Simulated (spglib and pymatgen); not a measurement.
```cif
data_Br8Li4Mg2
_chemical_formula_sum 'Li4 Mg2 Br8'
_space_group_name_H-M_alt 'Cmmm'
_space_group_IT_number 65
_space_group_name_Hall '-C 2 2'
_cell_length_a 7.75116
_cell_length_b 10.95557
_cell_length_c 3.86482
_cell_angle_alpha 90.000
_cell_angle_beta 90.000
_cell_angle_gamma 90.000
loop_
_atom_site_label
_atom_site_type_symbol
_atom_site_symmetry_multiplicity
_atom_site_Wyckoff_symbol
_atom_site_fract_x
_atom_site_fract_y
_atom_site_fract_z
_atom_site_occupancy
Li1 Li 4 f 0.25000 0.25000 0.50000 1
Mg1 Mg 2 a 0.00000 0.00000 0.00000 1
Br1 Br 4 h 0.26024 0.50000 0.50000 1
Br2 Br 4 i 0.00000 0.24349 0.00000 1
```

Problem. List the strongest reflections for Cu Kα radiation (λ = 1.54184 Å).

Solution. Simulated powder pattern, Cu Kα, λ = 1.54184 Å (kinematic, ideal powder, no thermal factors, no anomalous dispersion; the 30 strongest lines at most, above 1 %, up to 2θ = 90°):

```
2θ (°)  d (Å)  I/Imax (%)          hkl
------  -----  ----------  -----------
14.00   6.328          12        (110)
27.03   3.298         1.2        (111)
28.21   3.164          95        (220)
28.26   3.158          96        (021)
32.70   2.739          50        (040)
32.72   2.737         100        (201)
42.89   2.108         1.7        (150)
42.91   2.108         2.9        (311)
46.89   1.938          17        (400)
46.93   1.936          70        (241)
47.02   1.932          18        (002)
55.65   1.652          40  (421)+(260)
55.67   1.651          13        (061)
55.74   1.649          27        (222)
58.33   1.582          18        (440)
58.45   1.579          18        (042)
60.34   1.534         2.0        (351)
68.52   1.369         5.4        (080)
68.58   1.368          11        (402)
75.63   1.257         5.2        (620)
75.68   1.257          10        (461)
75.76   1.256          11        (262)
75.87   1.254         5.6        (023)
77.98   1.225         7.4        (601)
78.03   1.225          15        (281)
78.07   1.224          15        (442)
78.19   1.223         7.8        (203)
87.15   1.118          17  (641)+(480)
87.26   1.117         5.8        (082)
87.35   1.116          12        (243)
```

The structure is the DFT-relaxed one (GGA, GGA+U or r2SCAN) of Materials Project entry mp-29009. Analysis: spglib and pymatgen, 0.01 Å.
